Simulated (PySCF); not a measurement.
Computed IR spectrum (relative IR intensity) of a molecule C2H4ClFOSi. Coordinates come from a PBE0-D3(BJ)/def2-SVP optimisation. Other conformers were not sampled. These are PySCF 2.14.0 with PBE0-D3(BJ)/def2-SVP values and carry that method's errors. Frequencies are harmonic and unscaled.

Lines under 2 % of the strongest are left out, and lines within 2 cm⁻¹ are merged.

ν (cm⁻¹): 43 (vw), 61 (w), 224 (w), 276 (w), 493 (w), 555 (m), 694 (w), 729 (s), 822 (m), 867 (s), 913 (s), 959 (m), 1031 (m), 1150 (w), 1176 (s), 1396 (w), 1422 (w), 1876 (vs), 2316 (m), 2934 (m) (against the strongest line: vs over 80 %, s over 45 %, m over 15 %, w over 4 %, vw less)

### Question
Which structure fits?
A) C=CO[Si@H](F)Cl
B) O=C[C@H](F)[SiH2]Cl
C) O=CC[Si@@H](F)Cl
D) C=C(F)[Si@H](O)Cl

### Answer
C, O=CC[Si@@H](F)Cl
